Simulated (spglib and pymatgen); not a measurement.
```
CELL_PARAMETERS angstrom
      0.00000     5.55609     5.55609
      5.55609     0.00000     5.55609
      5.55609     5.55609     0.00000
ATOMIC_POSITIONS crystal
  Cs 0.75000 0.75000 0.75000
  Cs 0.25000 0.25000 0.25000
  Na 0.50000 0.50000 0.50000
  Ce 0.00000 0.00000 0.00000
  Cl 0.75238 0.24762 0.24762
  Cl 0.24762 0.75238 0.75238
  Cl 0.24762 0.75238 0.24762
  Cl 0.75238 0.24762 0.75238
  Cl 0.24762 0.24762 0.75238
  Cl 0.75238 0.75238 0.24762
```

**Question.** Convert this structure to an XYZ file.

**Answer.** 
```xyz
10
Lattice="0.0000 5.5561 5.5561 5.5561 0.0000 5.5561 5.5561 5.5561 0.0000" Properties=species:S:1:pos:R:3 pbc="T T T"
Cs     8.3341     8.3341     8.3341
Cs     2.7780     2.7780     2.7780
Na     5.5561     5.5561     5.5561
Ce     0.0000     0.0000     0.0000
Cl     2.7516     5.5561     5.5561
Cl     8.3606     5.5561     5.5561
Cl     5.5561     2.7516     5.5561
Cl     5.5561     8.3606     5.5561
Cl     5.5561     5.5561     2.7516
Cl     5.5561     5.5561     8.3606
```

Structure: Materials Project mp-1079458, relaxed with DFT. (spglib and pymatgen; tolerance 0.01 Å.)
